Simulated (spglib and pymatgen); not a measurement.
**Rb in C2/c**

Space group C2/c (No. 15); a = 23.9567 Å, b = 7.8395 Å, c = 8.0067 Å, α = γ = 90.00°, β = 106.17°

| atom | site | symmetry | x | y | z |
|---|---|---|---|---|---|
| Rb | 8f | 1 | 0.0641 | 0.2365 | 0.5592 |
| Rb | 8f | 1 | 0.1888 | 0.2744 | 0.1862 |

Expand the sites to the full conventional cell.

16 atoms, in fractional coordinates:

```
atom       x       y       z
----  ------  ------  ------
Rb    0.0641  0.2365  0.5592
Rb    0.0641  0.7635  0.0592
Rb    0.4359  0.2635  0.4408
Rb    0.4359  0.7365  0.9408
Rb    0.5641  0.2635  0.0592
Rb    0.5641  0.7365  0.5592
Rb    0.9359  0.2365  0.9408
Rb    0.9359  0.7635  0.4408
Rb    0.1888  0.2744  0.1862
Rb    0.1888  0.7256  0.6862
Rb    0.3112  0.2256  0.8138
Rb    0.3112  0.7744  0.3138
Rb    0.6888  0.2256  0.6862
Rb    0.6888  0.7744  0.1862
Rb    0.8112  0.2744  0.3138
Rb    0.8112  0.7256  0.8138
```

Coordinates from mp-1179656 of the Materials Project (computed, not measured). (spglib and pymatgen; tolerance 0.01 Å.)
